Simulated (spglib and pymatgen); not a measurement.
Space group Pnma (No. 62); a = 7.8282 Å, b = 6.1544 Å, c = 10.5099 Å, α = β = γ = 90.00°

```
atom  site  symmetry       x       y       z
----  ----  --------  ------  ------  ------
K       4c       .m.  0.4920  0.2500  0.2896
K       4c       .m.  0.1620  0.7500  0.4309
Ru      4c       .m.  0.2103  0.7500  0.0863
O       8d         1  0.2298  0.0166  0.6751
O       4c       .m.  0.0100  0.2500  0.9469
O       4c       .m.  0.1647  0.2500  0.4439
```

All K atoms are moved by 0.15 Å along [110], the rest is kept.

### Question
Give the symmetry of the changed crystal and its independent sites.

### Answer
Monoclinic, point group m (order 2, from 8), Pearson symbol mP28. Sites in one of the equivalent settings:

Space group Pc (No. 7); a = 6.154 Å, b = 10.510 Å, c = 7.828 Å, α = 90.00°, β = 90.00°, γ = 90.00°

| atom | site | symmetry | x | y | z |
|---|---|---|---|---|---|
| K | 2a | 1 | 0.7349 | 0.0396 | 0.4930 |
| K | 2a | 1 | 0.2349 | 0.4604 | 0.4769 |
| K | 2a | 1 | 0.7349 | 0.3191 | 0.1469 |
| K | 2a | 1 | 0.2349 | 0.1809 | 0.8230 |
| Ru | 2a | 1 | 0.7500 | 0.6637 | 0.2103 |
| Ru | 2a | 1 | 0.2500 | 0.1637 | 0.2897 |
| O | 2a | 1 | 0.5166 | 0.5749 | 0.2702 |
| O | 2a | 1 | 0.4834 | 0.0749 | 0.2298 |
| O | 2a | 1 | 0.9834 | 0.5749 | 0.2702 |
| O | 2a | 1 | 0.0166 | 0.0749 | 0.2298 |
| O | 2a | 1 | 0.7500 | 0.3031 | 0.4900 |
| O | 2a | 1 | 0.2500 | 0.1969 | 0.5100 |
| O | 2a | 1 | 0.2500 | 0.3061 | 0.1647 |
| O | 2a | 1 | 0.7500 | 0.1939 | 0.8353 |

Structure: Materials Project mp-17789, relaxed with DFT. (spglib and pymatgen; tolerance 0.01 Å.)
